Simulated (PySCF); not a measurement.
C3H2F3, SMILES C(F)(F)(C=[CH])F (connectivity only; charge and spin as stated), charge +1, multiplicity 1. The structure is a stationary point at B3LYP-D3(BJ)/def2-SVP. The multiplicity is an assumed one; no other spin state was optimised. The isomer is the one that the SMILES or the coordinates give; other isomers of the formula were not compared.

All values below come from B3LYP-D3(BJ)/def2-SVP (PySCF 2.14.0).

Harmonic wavenumbers (cm⁻¹): 81, 157, 335, 342, 508, 545, 557, 677, 746, 776, 876, 1057, 1077, 1328, 1331, 1810, 3060, 3298. Rotational constants (GHz): 5.434, 3.068, 2.997; symmetry number 1.

Question: Work out the zero-point energy and the ideal-gas rigid-rotor harmonic-oscillator thermochemistry at 298.15 K and 1 atm.

Answer: ZPE = ½ Σ hcν = ½ × 18562 cm⁻¹ = 26.54 kcal/mol. H − E(el) = 30.91 kcal/mol. Entropy in cal/(mol K): translation 39.57, rotation 26.27, vibration 11.77, total 77.60. G − E(el) = 7.77 kcal/mol. Cp = 22.26 cal/(mol K). Modes under 150 cm⁻¹ make the vibrational entropy uncertain.
